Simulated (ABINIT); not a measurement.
Planning a run of ABINIT 10.8.3 on Tellurium (P3_121, 3 atoms a cell). The input:

```
acell 3*1.0 Angstrom
rprim 
  4.454000000025 -0.000000000006 0.000000000000
  -2.227000000008 3.857277148481 0.000000000000
  0.000000000000 0.000000000000 5.924000000000
ntypat 1
znucl 52
natom 3
typat 1 1 1
xred 
  0.269000000000 0.000000000000 0.333333333333
  0.000000000000 0.269000000000 0.666666666667
  0.731000000000 0.731000000000 -0.000000000000
pp_dirpath "pseudos"
pseudos "Te.upf"
ecut 39
ngkpt 3 3 2
nshiftk 1
shiftk 0 0 0
kptopt 1
chksymbreak 0
istwfk *1
occopt 1
irdwfk 1
optdriver 4
nband 226
gwcalctyp 0
ecutsigx 39
symsigma 1
nkptgw 2
kptgw 
  0.3333333333 0.3333333333 0.5000000000
  0.0000000000 0.0000000000 0.0000000000
bdgw 
  35 39
  34 38
ecuteps 4.8
irdscr 1
ppmodel 1
indata_prefix "in"
outdata_prefix "out"
tmpdata_prefix "tmp"
```

The database entry behind the starting cell differs from later determinations by our own check (inner coordinate of an old entry), so it need not match the best structure at ambient conditions.

```sh
OMP_NUM_THREADS=1 mpirun -n 4 abinit run.abi > log
```

**Question.** Estimate wall time and host memory on 4 MPI ranks of Arm Neoverse V2, shared host.

It took 20 s; on shared hardware allow 10 s to 40 s. Peak host memory was 1.4 GiB.

[Paths, hosts, dates, memory and timing lines, banners, echoed tables and standing remarks are left out of the program output.]

[Logs are printed without paths, hosts, clocks, repeated set-up lines and the standing remarks that a program may print on its own settings, such as how far it seeks lower states.]

[Runs of the session that timed out or met a known fault of the program may be left out.]

[Hosts, paths, dates, database ids (printed as entryN), source tags and the programs' standing remarks are cut or masked in the printed files.]

[G0W0 gaps are taken among the corrected bands and points alone; a level outside them can change the order at an edge.]

[Where the unnamed code stands beside ABINIT at settings called matched, ABINIT's density can come from a denser mesh and the files from another edition; pairs whose starting gaps differed by over 0.03 eV were left out, so agreement reads better than it is.]
